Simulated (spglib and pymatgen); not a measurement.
```cif
data_CaI4Sr
_chemical_formula_sum 'Sr1 Ca1 I4'
_space_group_name_H-M_alt 'P2/m'
_space_group_IT_number 10
_space_group_name_Hall '-P 2y'
_cell_length_a 7.28074
_cell_length_b 4.66211
_cell_length_c 8.10935
_cell_angle_alpha 90.000
_cell_angle_beta 90.226
_cell_angle_gamma 90.000
loop_
_atom_site_label
_atom_site_type_symbol
_atom_site_symmetry_multiplicity
_atom_site_Wyckoff_symbol
_atom_site_fract_x
_atom_site_fract_y
_atom_site_fract_z
_atom_site_occupancy
Sr1 Sr 1 a 0.00000 0.00000 0.00000 1
Ca1 Ca 1 f 0.00000 0.50000 0.50000 1
I1 I 2 m 0.23906 0.00000 0.34453 1
I2 I 2 n 0.75091 0.50000 0.17844 1
```

### Question
Treat the ions as point charges Sr +2, Ca +2, I -1: what are the Madelung potentials and the lattice sum per formula unit?

### Answer
Ewald energy -39.85 eV per SrCaI4 (-3845 kJ/mol). Potentials: Sr (1a) -11.68 V, Ca (1f) -12.47 V, I (2m) 7.88 V, I (2n) 7.81 V (zero of potential: the cell average). This is the point-charge term alone, without repulsion, polarisation or covalency.

The structure is the DFT-relaxed one (GGA, GGA+U or r2SCAN) of Materials Project entry mp-1101340. (spglib and pymatgen; tolerance 0.01 Å.)
